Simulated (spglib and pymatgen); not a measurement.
## FeNiPO$_{5}$ structure problem

FeNiPO5: orthorhombic, a = 7.4011 Å, b = 6.4326 Å, c = 7.4917 Å, α = 90.00°, β = 90.00°, γ = 90.00°.

Problem. Give the spacings of the planes (321) and (1 3 -2) and the angle between them.

Solution. d(321) = 1.894 Å, d(1 3 -2) = 1.805 Å, angle between normals 55.9°; both lie in the zone [-1 1 1].

Problem. Compute d for (133) and (1 -1 3) and their interplanar angle.

Solution. d(133) = 1.589 Å, d(1 -1 3) = 2.221 Å, angle between normals 68.0°; both lie in the zone [3 0 -1].

Problem. Compute d for (-1 1 3) and (-1 3 -2) and their interplanar angle.

Solution. d(-1 1 3) = 2.221 Å, d(-1 3 -2) = 1.805 Å, angle between normals 93.7°; both lie in the zone [-11 -5 -2].

Structure: Materials Project mp-542158, relaxed with DFT. Analysis: spglib and pymatgen, 0.01 Å.
